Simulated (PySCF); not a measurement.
Constitutional and geometric isomers with formula C2H2Cl2. Gas-phase values, no solvent. Strings in code marks are SMILES.

The HOMO–LUMO gap from two functionals at the same geometries (r2SCAN-D4/def2-TZVP), both in PySCF: PBE-D3(BJ)/def2-TZVP and r2SCAN-D4/def2-TZVP. 

```
species      PBE-D3(BJ)/def2-TZVP (eV)  r2SCAN-D4/def2-TZVP (eV)
-----------  -------------------------  ------------------------
`C=C(Cl)Cl`                       4.83                      5.24
`Cl/C=C/Cl`                       4.56                      4.95
`Cl/C=C\Cl`                       4.72                      5.12
```

Over these rows, drawn at random from the members with no instability flagged (it was tested for open shells, ions and some series alone), PBE minus r2SCAN-D4: mean -0.40 eV, from -0.41 eV to -0.40 eV.
